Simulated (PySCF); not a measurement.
Si(Cl)2(Br)(Me) (CH3BrCl2Si), SMILES C[Si](Cl)(Cl)Br. Geometry: PBE-D3(BJ)/def2-SVP.

Level of theory: PBE-D3(BJ)/def2-SVP (PySCF).

Harmonic wavenumbers (cm⁻¹): 127, 135, 162, 184, 197, 204, 376, 521, 571, 733, 784, 788, 1218, 1370, 1371, 2985, 3095, 3098. Rotational constants (GHz): 1.676, 1.064, 0.8774; symmetry number 1.

### Question
Work out the zero-point energy and the ideal-gas rigid-rotor harmonic-oscillator thermochemistry at 298.15 K and 1 atm.

### Answer
ZPE = ½ Σ hcν = ½ × 17918 cm⁻¹ = 25.62 kcal/mol. H − E(el) = 30.94 kcal/mol. Entropy in cal/(mol K): translation 41.69, rotation 29.71, vibration 17.90, total 89.30. G − E(el) = 4.31 kcal/mol. Cp = 25.59 cal/(mol K). Modes under 150 cm⁻¹ make the vibrational entropy uncertain.
